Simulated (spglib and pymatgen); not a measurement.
```cif
data_Ba18Na6O36Ru6
_chemical_formula_sum 'Na6 Ba18 Ru6 O36'
_space_group_name_H-M_alt 'R-3c :H'
_space_group_IT_number 167
_space_group_name_Hall '-R 3 2"c'
_cell_length_a 10.25635
_cell_length_b 10.25635
_cell_length_c 12.06746
_cell_angle_alpha 90.000
_cell_angle_beta 90.000
_cell_angle_gamma 120.000
loop_
_atom_site_label
_atom_site_type_symbol
_atom_site_symmetry_multiplicity
_atom_site_Wyckoff_symbol
_atom_site_fract_x
_atom_site_fract_y
_atom_site_fract_z
_atom_site_occupancy
Na1 Na 6 a 0.00000 0.00000 0.25000 1
Ba1 Ba 18 e 0.35692 0.35693 0.75000 1
Ru1 Ru 6 b 0.00000 0.00000 0.00000 1
O1 O 36 f 0.16731 0.01762 0.09823 1
```

Task: How many optical modes are there at Γ, of which symmetry, and which show in IR and Raman spectra?

Result: Point group -3m, 22 atoms in the primitive cell, 66 modes. Γ = 4A1g + 6A2g + 10Eg + 5A1u + 7A2u + 12Eu. Acoustic: A2u + Eu. IR active: 6A2u + 11Eu. Raman active: 4A1g + 10Eg. Silent: 6A2g + 5A1u. (Labels as in phonopy's character tables, standard setting.)

Coordinates from mp-9745 of the Materials Project (computed, not measured). Analysis: spglib and pymatgen, 0.01 Å.
